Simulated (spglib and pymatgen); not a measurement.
Space group I4/mmm (No. 139); a = b = 3.8169 Å, c = 7.6054 Å, α = β = γ = 90.00°

```tsv
atom	site	symmetry	x	y	z
Fe	2a	4/mmm	0.0000	0.0000	0.0000
Ir	4d	-4m2	0.0000	0.5000	0.2500
Ir	2b	4/mmm	0.0000	0.0000	0.5000
```

Question: Generate every atomic position in the conventional cell.

Answer: 8 atoms, in fractional coordinates:

```json
[
 {"atom": "Fe", "x": "0.0000", "y": "0.0000", "z": "0.0000"},
 {"atom": "Fe", "x": "0.5000", "y": "0.5000", "z": "0.5000"},
 {"atom": "Ir", "x": "0.0000", "y": "0.5000", "z": "0.2500"},
 {"atom": "Ir", "x": "0.0000", "y": "0.5000", "z": "0.7500"},
 {"atom": "Ir", "x": "0.5000", "y": "0.0000", "z": "0.2500"},
 {"atom": "Ir", "x": "0.5000", "y": "0.0000", "z": "0.7500"},
 {"atom": "Ir", "x": "0.0000", "y": "0.0000", "z": "0.5000"},
 {"atom": "Ir", "x": "0.5000", "y": "0.5000", "z": "0.0000"}
]
```

Structure: Materials Project mp-1184336, relaxed with DFT. (spglib and pymatgen; tolerance 0.01 Å.)
